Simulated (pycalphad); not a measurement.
Computed with pycalphad from the COST 507 light-alloy database (1999), at 1 atm. The database dates from 1999; later assessments differ in places, in temperatures and in the compounds included. Phase fractions are per mole of atoms. Kinetics are ignored, which matters at the lower temperatures.

Question: Give the equilibrium state of Mg-63.6Fe (at.%) at 425 K.

Answer: 
```
T = 425.00 K, P = 101325 Pa, N = 1 mol of atoms
G = -13038 J/mol, H = 3307 J/mol, S = 38.46 J/(mol K)  (SER reference)
chemical potentials (J/mol): Mg -14490, Fe -12207
phase             fraction      x(Mg)      x(Fe)
BCC_A2              0.6360   1.05e-10     1.0000
HCP_A3              0.3640     1.0000   9.96e-13
```

Question: Give the equilibrium state of Mg-63.6Fe (at.%) at 1125 K.

Answer: BCC_A2, fraction 0.636, with 99.95 Fe at.%; LIQUID, fraction 0.364, with 0.05 Fe at.%.

BCC_A2 is bcc; HCP_A3 is hcp.
